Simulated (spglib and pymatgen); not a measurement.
Space group P4/nmm, origin choice 1 (No. 129); a = b = 3.777 Å, c = 13.106 Å, α = β = γ = 90.00°

```json
[
 {"atom": "Na", "site": "2c", "symmetry": "4mm", "x": "0.0000", "y": "0.5000", "z": "0.4151"},
 {"atom": "Pr", "site": "2c", "symmetry": "4mm", "x": "0.0000", "y": "0.5000", "z": "0.1088"},
 {"atom": "Ti", "site": "2c", "symmetry": "4mm", "x": "0.5000", "y": "0.0000", "z": "0.2715"},
 {"atom": "O", "site": "4f", "symmetry": "2mm.", "x": "0.0000", "y": "0.0000", "z": "0.2352"},
 {"atom": "O", "site": "2c", "symmetry": "4mm", "x": "0.5000", "y": "0.0000", "z": "0.0706"},
 {"atom": "O", "site": "2c", "symmetry": "4mm", "x": "0.5000", "y": "0.0000", "z": "0.4062"}
]
```

In the conventional cell, repeated periodically, the Ti atom at (0.5000, 0.0000, 0.2715) of the first cell is replaced by Sc; no atom relaxes.

### Question
What space group results, and how do the sites split?

### Answer
Tetragonal, point group 4mm (order 8, from 16), Pearson symbol tP14. Geometry alone; nothing is said of energy. Sites in one of the equivalent settings:

Space group P4mm (No. 99); a = 3.7774 Å, b = 3.7774 Å, c = 13.1065 Å, α = 90.00°, β = 90.00°, γ = 90.00°

```
atom  site  symmetry       x       y       z
----  ----  --------  ------  ------  ------
Na      1a       4mm  0.0000  0.0000  0.4151
Na      1b       4mm  0.5000  0.5000  0.5849
Pr      1a       4mm  0.0000  0.0000  0.1088
Pr      1b       4mm  0.5000  0.5000  0.8912
Ti      1a       4mm  0.0000  0.0000  0.7285
Sc      1b       4mm  0.5000  0.5000  0.2715
O       2c      2mm.  0.0000  0.5000  0.7648
O       2c      2mm.  0.0000  0.5000  0.2352
O       1a       4mm  0.0000  0.0000  0.9294
O       1b       4mm  0.5000  0.5000  0.0706
O       1a       4mm  0.0000  0.0000  0.5938
O       1b       4mm  0.5000  0.5000  0.4062
```

Coordinates from mp-1104533 of the Materials Project (computed, not measured). Analysis: spglib and pymatgen, 0.01 Å.
